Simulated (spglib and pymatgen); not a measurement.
EuSbO$_{4}$ in P2₁/c

```cif
data_Eu4O16Sb4
_chemical_formula_sum 'Eu4 Sb4 O16'
_space_group_name_H-M_alt 'P21/c'
_space_group_IT_number 14
_space_group_name_Hall '-P 2ybc'
_cell_length_a 7.66182
_cell_length_b 5.42193
_cell_length_c 7.58094
_cell_angle_alpha 90.000
_cell_angle_beta 99.722
_cell_angle_gamma 90.000
loop_
_atom_site_label
_atom_site_type_symbol
_atom_site_symmetry_multiplicity
_atom_site_Wyckoff_symbol
_atom_site_fract_x
_atom_site_fract_y
_atom_site_fract_z
_atom_site_occupancy
Eu1 Eu 4 e 0.14492 0.22793 0.39631 1
Sb1 Sb 4 e 0.66252 0.23081 0.30381 1
O1 O 4 e 0.66792 0.36545 0.05812 1
O2 O 4 e 0.16732 0.99763 0.12811 1
O3 O 4 e 0.12126 0.51814 0.16985 1
O4 O 4 e 0.43983 0.41247 0.30381 1
```

### Question
Do the factor-group analysis of the Γ-point phonons.

### Answer
Point group 2/m, 24 atoms in the primitive cell, 72 modes. Γ = 18Ag + 18Bg + 18Au + 18Bu. Acoustic: Au + 2Bu. IR active: 17Au + 16Bu. Raman active: 18Ag + 18Bg. Silent: none. (Labels as in phonopy's character tables, standard setting.)

The structure is the DFT-relaxed one (GGA, GGA+U or r2SCAN) of Materials Project entry mp-510637. (spglib and pymatgen; tolerance 0.01 Å.)
